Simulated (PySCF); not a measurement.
Level of theory: PBE0-D3(BJ)/def2-TZVPD (PySCF). Isolated molecules, 0 K electronic values unless said otherwise. One relaxed conformer stands for a flexible species; it need not be the lowest. 

Reference species (SMILES): `[F][Al-][Cl]` (lower singlet) (charge -1, multiplicity 1).

| Property | Result |
|---|---|
| HOMO | -0.67 eV |

Changed species: `[F][Al-][SH]` (lower singlet; F–Al–S–H torsion 0°) (X = mercapto, multiplicity 1; the reference has X = chloro, multiplicity 1).

Predict the effect on the HOMO.

the HOMO rises by 0.19 eV, to -0.48 eV.
